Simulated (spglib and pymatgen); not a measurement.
NbVCo in Amm2

Space group Amm2 (No. 38); a = 8.054 Å, b = 4.929 Å, c = 8.324 Å, α = β = γ = 90.00°

| atom | site | symmetry | x | y | z |
|---|---|---|---|---|---|
| Nb | 4c | .m. | 0.3162 | 0.0000 | 0.6712 |
| Nb | 4c | .m. | 0.1963 | 0.0000 | 0.3409 |
| V | 2b | mm2 | 0.5000 | 0.5000 | 0.6565 |
| V | 4d | m.. | 0.0000 | 0.2509 | 0.0889 |
| V | 2a | mm2 | 0.0000 | 0.0000 | 0.8330 |
| Co | 4c | .m. | 0.2570 | 0.0000 | 0.0002 |
| Co | 4e | m.. | 0.5000 | 0.2465 | 0.4042 |

Problem. What layers does a cut along (110) meet, and what is the surface unit cell?

Solution. Surface mesh 8.324 Å × 9.442 Å, angle 90.0°, area 78.60 Å². The stacking repeats (up to a lateral shift) every 2.102 Å. Layers (atoms within 0.1 Å grouped), per mesh:

| layer | height (Å) | atoms | gap to next (Å) |
|---|---|---|---|
| 1 | 0.00 | V2 | 0.80 |
| 2 | 0.80 | Nb2 | 0.25 |
| 3 | 1.05 | Co4 V2 | 0.25 |
| 4 | 1.30 | Nb2 | 0.80 |

The structure is the DFT-relaxed one (GGA, GGA+U or r2SCAN) of Materials Project entry mp-1220522. By spglib and pymatgen, symprec 0.01 Å.
